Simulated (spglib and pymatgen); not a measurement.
**Ca3Mn2O7 in I4/mmm**

```cif
data_Ca6Mn4O14
_chemical_formula_sum 'Ca6 Mn4 O14'
_space_group_name_H-M_alt 'I4/mmm'
_space_group_IT_number 139
_space_group_name_Hall '-I 4 2'
_cell_length_a 3.78609
_cell_length_b 3.78609
_cell_length_c 19.36684
_cell_angle_alpha 90.000
_cell_angle_beta 90.000
_cell_angle_gamma 90.000
loop_
_atom_site_label
_atom_site_type_symbol
_atom_site_symmetry_multiplicity
_atom_site_Wyckoff_symbol
_atom_site_fract_x
_atom_site_fract_y
_atom_site_fract_z
_atom_site_occupancy
Ca1 Ca 2 b 0.00000 0.00000 0.50000 1
Ca2 Ca 4 e 0.00000 0.00000 0.31626 1
Mn1 Mn 4 e 0.00000 0.00000 0.10011 1
O1 O 2 a 0.00000 0.00000 0.00000 1
O2 O 4 e 0.00000 0.00000 0.19809 1
O3 O 8 g 0.00000 0.50000 0.09782 1
```

**Question.** Do the factor-group analysis of the Γ-point phonons.

**Answer.** Point group 4/mmm, 12 atoms in the primitive cell, 36 modes. Γ = 4A1g + B1g + 5Eg + 6A2u + B2u + 7Eu. Acoustic: A2u + Eu. IR active: 5A2u + 6Eu. Raman active: 4A1g + B1g + 5Eg. Silent: B2u. (Labels as in phonopy's character tables, standard setting.)

Structure: Materials Project mp-19124, relaxed with DFT. (spglib and pymatgen; tolerance 0.01 Å.)
